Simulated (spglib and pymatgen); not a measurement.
K2CoF6: a form to analyse

```yaml
crystal:
  lattice:
    - [-2.84761, 2.84761, 3.96048]
    - [2.84761, -2.84761, 3.96048]
    - [2.84761, 2.84761, -3.96048]
  atoms:
    - { symbol: K, position: [0.75000, 0.25000, 0.50000] }
    - { symbol: K, position: [0.25000, 0.75000, 0.50000] }
    - { symbol: Co, position: [0.00000, 0.00000, 0.00000] }
    - { symbol: F, position: [0.22292, 0.22292, 0.44584] }
    - { symbol: F, position: [0.77708, 0.77708, 0.55416] }
    - { symbol: F, position: [0.22292, 0.77708, 0.00000] }
    - { symbol: F, position: [0.77708, 0.22292, 0.00000] }
    - { symbol: F, position: [0.22415, 0.22415, 0.00000] }
    - { symbol: F, position: [0.77585, 0.77585, 0.00000] }
```

### Question
Give the reciprocal lattice vectors (with 2π) and the volume of the Brillouin zone.

### Answer
rows in 1/Å:
```
0.0000  1.1032  0.7932
1.1032  0.0000  0.7932
1.1032  1.1032  0.0000
```

Zone volume 1.931 Å⁻³.

### Question
Reduce the Γ-centred 6×6×6 Monkhorst–Pack mesh by symmetry and time reversal: how many points are left?

### Answer
30 of 216.

The structure is the DFT-relaxed one (GGA, GGA+U or r2SCAN) of Materials Project entry mp-1206883. By spglib and pymatgen, symprec 0.01 Å.
